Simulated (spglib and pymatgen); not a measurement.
## Ta2Se8I: one structure

Space group I422 (No. 97); a = 9.792 Å, b = 9.792 Å, c = 12.996 Å, α = 90.00°, β = 90.00°, γ = 90.00°

```json
[
 {"atom": "Ta", "site": "4d", "symmetry": "2.22", "x": "0.0000", "y": "0.5000", "z": "0.2500"},
 {"atom": "Ta", "site": "4c", "symmetry": "222.", "x": "0.0000", "y": "0.5000", "z": "0.0000"},
 {"atom": "Se", "site": "16k", "symmetry": "1", "x": "0.0455", "y": "0.2900", "z": "0.3698"},
 {"atom": "Se", "site": "16k", "symmetry": "1", "x": "0.3155", "y": "0.1184", "z": "0.1199"},
 {"atom": "I", "site": "4e", "symmetry": "4..", "x": "0.0000", "y": "0.0000", "z": "0.1545"}
]
```

Task: List the strongest reflections for neutron radiation (λ = 1.5401 Å).

Result: Simulated powder pattern, neutron, λ = 1.5401 Å (kinematic, ideal powder, no thermal factors, coherent scattering alone; the 30 strongest lines at most, above 1 %, up to 2θ = 90°):

```csv
2θ (°),d (Å),I/Imax (%),hkl
12.77,6.924,90,(110)
21.39,4.150,25,(211)
27.42,3.249,44,(004)
28.96,3.080,31,(213)
31.98,2.795,84,(312)
33.05,2.707,17,(204)
37.94,2.369,42,(224)
40.19,2.242,100,(314)
41.18,2.190,28,(420)
43.57,2.075,54,(422)
47.28,1.920,19,(510)
50.63,1.801,26,(521)
51.43,1.775,35,(316)
54.68,1.677,28,(523)
56.59,1.624,25,(008)
57.63,1.598,17,(611)
58.99,1.564,17,(435)+(505)
60.01,1.540,31,(426)
61.37,1.509,15,(613)
61.50,1.506,15,(622)
72.35,1.305,16,(428)
72.71,1.299,18,(527)
74.38,1.274,44,(714)+(554)
76.76,1.240,25,(518)
79.97,1.198,18,(3 1 10)
80.20,1.196,17,(734)
82.99,1.162,17,(439)+(509)
84.83,1.142,22,(831)
87.11,1.118,18,(4 2 10)
88.06,1.108,21,(833)
```

Structure: Materials Project mp-30531, relaxed with DFT. By spglib and pymatgen, symprec 0.01 Å.
